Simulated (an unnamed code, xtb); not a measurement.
Zero-point energy: GFN2-xTB against PBE0 for 8 period-3 main-group species (kcal/mol; each level at its own relaxed geometries; xtb for GFN2-xTB; the unnamed code for the rest; where no basis is named, def2-TZVP; DFT functionals carry a dispersion term only where D3 is named).

| species | quantity | GFN2-xTB | PBE | PBE0 | GFN2-xTB − PBE0 |
|---|---|---|---|---|---|
| Al(Me)3(NH3), singlet | harmonic zero-point energy | 86.81 | 88.32 | 90.89 | -4.07 |
| F2H4Si3, F[Si]1(F)[SiH2][SiH2]1 (C2v), singlet | harmonic zero-point energy | 22.12 | 23.68 | 24.58 | -2.46 |
| C2H4OSi (SMILES OC1=C[SiH2]1), singlet | harmonic zero-point energy | 30.92 | 31.63 | 32.92 | -2.00 |
| CH6F2Si2 (SMILES F[SiH2][C@H](F)[SiH3]), singlet | harmonic zero-point energy | 38.59 | 38.90 | 40.31 | -1.73 |
| C2H5ClSi (SMILES C=C([SiH3])Cl), singlet | harmonic zero-point energy | 34.85 | 35.19 | 36.40 | -1.55 |
| CH6OSi (SMILES CO[SiH3]), singlet | harmonic zero-point energy | 40.61 | 40.71 | 42.08 | -1.46 |
| CH4Cl2Si (SMILES [SiH3]C(Cl)Cl), singlet | harmonic zero-point energy | 26.16 | 26.62 | 27.61 | -1.44 |
| C3H10Si (SMILES CC[SiH2]C), singlet | harmonic zero-point energy | 73.82 | 72.45 | 74.58 | -0.76 |

Over these rows GFN2-xTB lies above PBE0 in 0 and below it in 8. Mean signed difference -1.93 kcal/mol (median -1.64), mean absolute 1.93 kcal/mol. Range: -4.07 (Al(Me)3(NH3), singlet) to -0.76 (C3H10Si (SMILES CC[SiH2]C), singlet); the mean absolute value is 4.2 % of the mean PBE0 value.

PBE0 is itself an approximate functional, so these are differences between two approximations. How the rows were picked: each rests on the lowest structure that PBE0 found for a species, here main-group singlets alone, and only if it has the bonds drawn (isomer and cluster sets apart). 185 such values of this class stand on points that pass the checks (modes over 15 cm⁻¹, clear bonding, no singlet with degenerate open orbitals and, where defined, T1 under 0.022 for singlets or 0.03 for open shells and <S²> within 0.1 of the pure value); species with a large T1 in CCSD(T) are not taken. For 99 of them GFN2-xTB reaches like points (same bonds, angles within 12°, torsions within 30°, angle sums at three-coordinate atoms within 8°) that pass too; the other 86 are left out, so the spread may be understated. These 8, one a species, are a random draw from those not tabulated elsewhere. Differences are taken before rounding.
